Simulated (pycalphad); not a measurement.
Source of the numbers: pycalphad with the COST 507 light-alloy database (1999); pressure 1 atm. No gas phase is included, though pure Zn would boil below 1450 K. These are 1990s assessments: newer ones move some temperatures and phases. Diffusion is slow at the low end, where real alloys seldom reach equilibrium.

Molar enthalpy of Cu-2.31Zn (at.%) in equilibrium (SER reference):

```
T (K)  H (kJ/mol)  phases
-----  ----------  ------
1450        44.71  LIQUID
1400        43.14  LIQUID
1375        42.36  LIQUID
1350        41.57  LIQUID
1325        27.72  FCC_A1
1300        26.98  FCC_A1
1250        25.50  FCC_A1
1200        24.03  FCC_A1
1150        22.56  FCC_A1
1100        21.11  FCC_A1
1050        19.67  FCC_A1
1000        18.23  FCC_A1
950         16.80  FCC_A1
900         15.39  FCC_A1
850         13.98  FCC_A1
800         12.59  FCC_A1
750         11.21  FCC_A1
700          9.84  FCC_A1
650          8.48  FCC_A1
600          7.13  FCC_A1
550          5.80  FCC_A1
500          4.48  FCC_A1
450          3.18  FCC_A1
400          1.90  FCC_A1
350          0.64  FCC_A1
```

Cooling from 1350 K to 1325 K, across the freezing range, releases 13.8 kJ/mol, or 218 J/g. The slope is 31 J/(mol K) in the liquid and 30 J/(mol K) just below the solidus, where it includes any heat of precipitation. Liquidus 1350 K, solidus 1347 K. Changes were sought between steps of 25 K, so a narrower field can be missed.

FCC_A1 is fcc.
